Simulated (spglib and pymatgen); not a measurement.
## Cs₂YTlI₆: a form to analyse

```
CELL_PARAMETERS angstrom
      0.00000     6.42138     6.42138
      6.42138     0.00000     6.42138
      6.42138     6.42138     0.00000
ATOMIC_POSITIONS crystal
  Cs 0.75000 0.75000 0.75000
  Cs 0.25000 0.25000 0.25000
  Y  0.00000 0.00000 0.00000
  Tl 0.50000 0.50000 0.50000
  I  0.76409 0.23591 0.23591
  I  0.23591 0.76409 0.76409
  I  0.23591 0.76409 0.23591
  I  0.76409 0.23591 0.76409
  I  0.23591 0.23591 0.76409
  I  0.76409 0.76409 0.23591
```

**Question.** Give the reciprocal lattice vectors (with 2π) and the volume of the Brillouin zone.

**Answer.** rows in 1/Å:
```
-0.4892   0.4892   0.4892
 0.4892  -0.4892   0.4892
 0.4892   0.4892  -0.4892
```

Zone volume 0.4684 Å⁻³.

**Question.** Reduce the Γ-centred 4×4×4 Monkhorst–Pack mesh by symmetry and time reversal: how many points are left?

**Answer.** 8 of 64.

The structure is the DFT-relaxed one (GGA, GGA+U or r2SCAN) of Materials Project entry mp-1112156. (spglib and pymatgen; tolerance 0.01 Å.)
